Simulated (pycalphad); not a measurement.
## Effect of Zn content in Cu-Zn

All values are pycalphad results on the COST 507 light-alloy database (1999) (1 atm), not direct measurements. No gas phase is included, though pure Zn would boil below 1354 K. The data set is of 1999 and partly superseded. Amounts are mole fractions of atoms. Diffusion is slow at the low end, where real alloys seldom reach equilibrium.

Q: One of these alloys has its liquidus at 1336 K, its solidus at 1328 K, and holds fcc 1.00 at 500 K. Which?
A. Cu-5.88Zn (at.%)
B. Cu-2.94Zn (at.%)
C. Cu-1.96Zn (at.%)
D. Cu-0.98Zn (at.%)

A: A, Cu-5.88Zn (at.%). The others: Cu-0.98Zn (at.%), liquidus 1354, solidus 1353; Cu-1.96Zn (at.%), liquidus 1351, solidus 1348; Cu-2.94Zn (at.%), liquidus 1347, solidus 1343
